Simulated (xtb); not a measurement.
AlF, charge -1, doublet, at a GFN2-xTB geometry (such geometries of metal compounds can be far from the true shape) (a state made from the parent by changing its charge; the spin is typed, not shown lowest), atoms displaced at random by about 0.02 Å a coordinate. Base run: GFN2-xTB in xtb.

The xtb input:
```
$ xtb mol.xyz --gfn 2 --chrg -1 --uhf 1 --opt --json

# file mol.xyz
2

Al    -0.01251279     0.02184747    -0.78193104
F      0.00102285     0.01251418     1.15040222
```

Variants of this job, named by their change:

| change | ΔE vs base (mEh) | optimiser steps |
|---|---|---|
| base | 0.000 | 2 |
| engine = inertial | 0.002 | - |
| opt level = vtight | -0.003 | 4 |
| alpb = cs2 | -73.268 | 4 |
| opt level = loose | 0.004 | 1 |
| opt level = lax | 0.004 | 1 |
| opt level = crude | 0.004 | 1 |
| opt level = tight | -0.003 | 4 |
| opt level = sloppy | 0.004 | 1 |
| engine = lbfgs | 0.000 | - |
